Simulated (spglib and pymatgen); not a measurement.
Simulated powder pattern, Cu Kα, λ = 1.54184 Å (kinematic, ideal powder, no thermal factors, no anomalous dispersion; the 14 strongest lines at most, above 1 %, up to 2θ = 90°):

```json
[
 {"2θ (°)": "14.94", "I/Imax (%)": "6.5"},
 {"2θ (°)": "30.14", "I/Imax (%)": "7.8"},
 {"2θ (°)": "37.14", "I/Imax (%)": "10"},
 {"2θ (°)": "39.48", "I/Imax (%)": "39"},
 {"2θ (°)": "43.15", "I/Imax (%)": "100"},
 {"2θ (°)": "45.23", "I/Imax (%)": "17"},
 {"2θ (°)": "45.91", "I/Imax (%)": "12"},
 {"2θ (°)": "51.09", "I/Imax (%)": "13"},
 {"2θ (°)": "59.91", "I/Imax (%)": "6.8"},
 {"2θ (°)": "62.67", "I/Imax (%)": "9.5"},
 {"2θ (°)": "66.95", "I/Imax (%)": "7.5"},
 {"2θ (°)": "72.63", "I/Imax (%)": "9.1"},
 {"2θ (°)": "79.12", "I/Imax (%)": "13"},
 {"2θ (°)": "80.60", "I/Imax (%)": "13"}
]
```

### Question
Which structure gives this pattern?
A) Mg3TiNi2, Fd-3m, origin choice 1 (No. 227), a = b = c = 11.5459 Å, α = β = γ = 90.00°
B) Ho4Ga12Ni, Im-3m (No. 229), a = b = c = 8.4722 Å, α = β = γ = 90.00°
C) Ti6Ga16Ni7, Fm-3m (No. 225), a = b = c = 11.8596 Å, α = β = γ = 90.00°
D) Ti4Ga3Ni2, P-62m (No. 189), a = b = 7.3253 Å, c = 2.8209 Å, α = β = 90.00°, γ = 120.00°

### Answer
C, Ti6Ga16Ni7, Fm-3m (No. 225), a = b = c = 11.8596 Å, α = β = γ = 90.00°

Other candidates: Mg3TiNi2, DFT-relaxed, Materials Project mp-1191806; Ho4Ga12Ni, DFT-relaxed, Materials Project mp-1106064; Ti4Ga3Ni2, DFT-relaxed, Materials Project mp-30705.

Structure: Materials Project mp-1194458, relaxed with DFT. Worked out with spglib and pymatgen to 0.01 Å.
